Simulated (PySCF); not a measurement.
Gas-phase reaction: AlH + 4 HCl + NH = AlH3.NH3 + 4 Cl

Computed with PySCF and rigid-rotor harmonic-oscillator thermochemistry at 1 bar. † marks an energy on the PBE0/def2-TZVP geometry and frequencies. CCSD(T) freezes the core. Open shells (unrestricted): NH (multiplicity 3), Cl (multiplicity 2); the rest are closed-shell singlets. Spin-orbit splitting is ignored; it lowers the true energy and changes the entropy of Cl. B3LYP is the form with VWN-RPA correlation. Adducts (AlH3.NH3) have no counterpoise correction, and HF, PBE, BLYP, B3LYP and PBE0 lack dispersion. AlH3.NH3: computed as isolated molecules; such fragments, hydroxides, amides, oligomers or adducts are transient or little studied in the gas. CCSD(T) isn't extrapolated to the basis-set limit.

B3LYP/def2-TZVP† gives ΔH°(298 K) = 202 kJ.

**Question.** What do CCSD(T)/def2-TZVPP†, LDA/def2-TZVP†, HF/def2-TZVP† give?

**Answer.** CCSD(T)/def2-TZVPP†: 213 kJ; LDA/def2-TZVP†: 266 kJ; HF/def2-TZVP†: 101 kJ. For scale, ΔH°(298 K) is 202 kJ at this level, 225 kJ at ωB97M-V/def2-TZVP†, and runs from -191 to 266 kJ over the 20 levels computed.
